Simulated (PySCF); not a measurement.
Gas-phase reaction: 4 AlH₃ + 2 C₃H₇ (n-propyl) + C₂H₂ (acetylene) → 4 AlH(CH₃)₂

Energies from PySCF, thermal terms from the rigid-rotor harmonic-oscillator model, ideal gas at 1 bar. † marks an energy on the PBE0/def2-TZVP geometry and frequencies; other levels use their own. MP2 and CCSD(T) freeze the core. Open shells (unrestricted): C₃H₇ (n-propyl) (multiplicity 2); the rest are closed-shell singlets. B3LYP is the form with VWN-RPA correlation. No R ln 2 is added for the mirror-image form of C₃H₇ (n-propyl). Methyl groups turn as free rotors in AlH(CH₃)₂. AlH₃, AlH(CH₃)₂: computed as isolated molecules; such fragments, hydroxides, amides, oligomers or adducts are transient or little studied in the gas. MP2 isn't extrapolated to the basis-set limit; its ΔH°(298 K) is -891.5 kJ in def2-SVP and -961.7 kJ in def2-TZVPP. CCSD(T) isn't extrapolated to the basis-set limit. The harmonic model lacks anharmonicity and excited electronic states, which grow with temperature; levels with a mode under 35 cm⁻¹ are left out. Internal rotation in C₃H₇ (n-propyl) is treated as a harmonic vibration of one conformer, which makes the entropy rough.

| level | ΔE electronic, kJ | ΔH°(298 K), kJ | ΔS°(298 K), J/K | ΔG°(800 K), kJ |
|---|---|---|---|---|
| B3LYP/def2-TZVP† | -949 | -884 | -362 | -591 |
| CCSD(T)/def2-SVP† | -911 | -846 | -362 | -553 |
| HF/def2-TZVP† | -766 | -700 | -362 | -407 |
| MP2/def2-SVP† | -957 | -892 | -362 | -599 |
| MP2/def2-TZVPP† | -1027 | -962 | -362 | -669 |
| PBE0/def2-SVP† | -1012 | -947 | -362 | -654 |
| PBE0/def2-TZVP | -1018 | -952 | -362 | -660 |
| r2SCAN/def2-TZVP† | -1011 | -946 | -362 | -653 |
| LDA/def2-TZVP† | -1140 | -1074 | -362 | -782 |
| ωB97M-V/def2-TZVP† | -1015 | -950 | -362 | -657 |
| ωB97X-V/def2-TZVP† | -1003 | -937 | -362 | -644 |
ΔH° is lowest at LDA/def2-TZVP† and highest at HF/def2-TZVP†. No reference value is set beside these.
